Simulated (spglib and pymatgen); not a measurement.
# Sr2SeS in R-3m

Space group R-3m, hexagonal axes (No. 166); a = 4.3563 Å, b = 4.3563 Å, c = 21.3665 Å, α = 90.00°, β = 90.00°, γ = 120.00°

```
atom  site  symmetry       x       y       z
----  ----  --------  ------  ------  ------
Sr      6c        3m  0.0000  0.0000  0.2472
Se      3a       -3m  0.0000  0.0000  0.0000
S       3b       -3m  0.0000  0.0000  0.5000
```

Generate every atomic position in the conventional cell.

12 atoms, in fractional coordinates:

| atom | x | y | z |
|---|---|---|---|
| Sr | 0.0000 | 0.0000 | 0.2472 |
| Sr | 0.0000 | 0.0000 | 0.7528 |
| Sr | 0.3333 | 0.6667 | 0.4195 |
| Sr | 0.3333 | 0.6667 | 0.9139 |
| Sr | 0.6667 | 0.3333 | 0.0861 |
| Sr | 0.6667 | 0.3333 | 0.5805 |
| Se | 0.0000 | 0.0000 | 0.0000 |
| Se | 0.3333 | 0.6667 | 0.6667 |
| Se | 0.6667 | 0.3333 | 0.3333 |
| S | 0.0000 | 0.0000 | 0.5000 |
| S | 0.3333 | 0.6667 | 0.1667 |
| S | 0.6667 | 0.3333 | 0.8333 |

Structure: Materials Project mp-1218707, relaxed with DFT. (spglib and pymatgen; tolerance 0.01 Å.)
